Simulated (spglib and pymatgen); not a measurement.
This cell was written in a non-standard basis with a shifted origin.

```xyz
14
Lattice="6.9767 -3.4673 12.1304 2.2354 -2.7652 13.0885 -2.0795 -3.5780 -20.1374" Properties=species:S:1:pos:R:3 pbc="T T T"
Ba     2.8850    -2.0721     7.1107
Ba     4.8100    -7.5260    -4.3028
Ba     0.9346    -2.0000    -2.5939
Ba     6.7604    -7.5981     5.4019
Cd     1.5370    -2.9283     1.0672
Cd     4.4535    -4.8293     4.4248
Cd    -0.8187    -3.2025   -10.3896
Cd     3.2416    -4.7688    -1.6168
Sb     6.0895    -4.8814    12.5593
Sb     5.0403    -4.8779     7.3644
Sb     1.6055    -4.7167    -9.7514
Sb     5.6278    -6.3679    -1.1043
Sb     2.6548    -4.7202    -4.5564
Sb     2.0672    -3.2302     3.9122
```

Task: Find the space group, the conventional cell and the occupied Wyckoff positions.

Result: Monoclinic, point group 2/m, Pearson symbol mS28; the primitive cell holds 14 atoms. Sites, in one of the equivalent choices of origin:

Space group C2/m (No. 12); a = 18.328 Å, b = 4.888 Å, c = 13.563 Å, α = γ = 90.00°, β = 126.75°

```tsv
atom	site	symmetry	x	y	z
Ba	4i	m	0.2642	0.0000	0.6627
Ba	4i	m	0.3982	0.0000	0.0558
Cd	4i	m	0.0412	0.0000	0.3105
Cd	4i	m	0.4087	0.0000	0.3460
Sb	4i	m	0.0800	0.0000	0.1249
Sb	4i	m	0.1541	0.0000	0.8024
Sb	4i	m	0.3884	0.0000	0.5431
```

Structure: Materials Project mp-1104804, relaxed with DFT. Worked out with spglib and pymatgen to 0.01 Å.
